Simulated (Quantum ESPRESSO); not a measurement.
```xyz
2
Lattice="0.0000 2.6356 2.5581 2.5581 0.0000 2.5581 2.5581 2.6356 0.0000" Properties=species:S:1:pos:R:3 pbc="T T T"
Be     0.0000     0.0000     0.0000
Se     1.2791     1.3178     1.2791
```
The cell was made here from a computed Materials Project entry: strained by +2 % along the cube axis and by -1 % across it, atoms relaxed (PBE without dispersion, pw.x of a modified build of Quantum ESPRESSO, symmetry kept). The parent is BeSe in F-43m; whether this form has been observed was not checked. Stability against distortions was not tested.

A lattice sum over point charges, one formal value an element (Be +2, Se -2), with no Sternheimer factor, costs far less than a self-consistent run. Taken along the main axis of each site's self-consistent tensor, it gives:

| site | V along that axis, point charges (a.u.) |
|---|---|
| Se (atom 2) | 0.003 |

Task: How do the values of the PAW reconstruction of the field gradient on a scalar-relativistic PBE ground state (Quantum ESPRESSO, JTH datasets) compare?

Result: 
| site | Vzz, PAW (a.u.) | PAW over point charges |
|---|---|---|
| Se | 0.136 | 41 |
  Cores are frozen. Se had no test against all-electron runs.
